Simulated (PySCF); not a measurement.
Gas-phase reaction: 2 BO + 3 HF → BF(OH)2 + BHF2

Method: PySCF energies (xtb for GFN2) plus ideal-gas RRHO corrections (1 bar). † marks an energy on the PBE0/def2-TZVP geometry and frequencies; other levels use their own. CCSD(T) freezes the core. Open shells (unrestricted): BO (multiplicity 2); the rest are closed-shell singlets. GFN2 has no spin-polarisation term. B3LYP is the form with VWN-RPA correlation. BF(OH)2: computed as isolated molecules; such fragments, hydroxides, amides, oligomers or adducts are transient or little studied in the gas. CCSD(T) isn't extrapolated to the basis-set limit.

| level | ΔH°(298 K), kJ |
|---|---|
| B3LYP/def2-TZVP† | -1007 |
| CCSD(T)/def2-SVP† | -1006 |
| GFN2-xTB | … |
| HF/def2-TZVP† | … |
| PBE0/def2-QZVP† | -1009 |
| LDA/def2-TZVP† | … |
| ωB97M-V/def2-TZVP† | … |
| ωB97X-V/def2-TZVP† | -1057 |

Some entries are withheld; supply them.


- GFN2-xTB, ΔH°(298 K), kJ: -994
- HF/def2-TZVP†, ΔH°(298 K), kJ: -962
- LDA/def2-TZVP†, ΔH°(298 K), kJ: -1133
- ωB97M-V/def2-TZVP†, ΔH°(298 K), kJ: -1049
